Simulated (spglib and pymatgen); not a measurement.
Space group Pnma (No. 62); a = 9.3309 Å, b = 11.0483 Å, c = 9.3442 Å, α = 90.00°, β = 90.00°, γ = 90.00°

```csv
atom,site,symmetry,x,y,z
Rb,4c,.m.,0.1549,0.2500,0.0876
Rb,8d,1,0.0419,0.5407,0.2943
P,4c,.m.,0.2238,0.2500,0.5196
S,4c,.m.,0.2085,0.2500,0.7380
S,8d,1,0.3294,0.0970,0.4561
S,4c,.m.,0.0222,0.2500,0.4309
```

Primitive lattice vectors (Å):
```
 9.3309   0.0000   0.0000
 0.0000  11.0483   0.0000
 0.0000   0.0000   9.3442
```

Q: Give the reciprocal lattice vectors (with 2π) and the volume of the Brillouin zone.

A: rows in 1/Å:
```
0.6734  0.0000  0.0000
0.0000  0.5687  0.0000
0.0000  0.0000  0.6724
```

Zone volume 0.2575 Å⁻³.

Q: How many irreducible k-points remain of a Γ-centred 6×4×6 mesh, with time reversal?

A: 48 of 144.

Coordinates from mp-16863 of the Materials Project (computed, not measured). (spglib and pymatgen; tolerance 0.01 Å.)
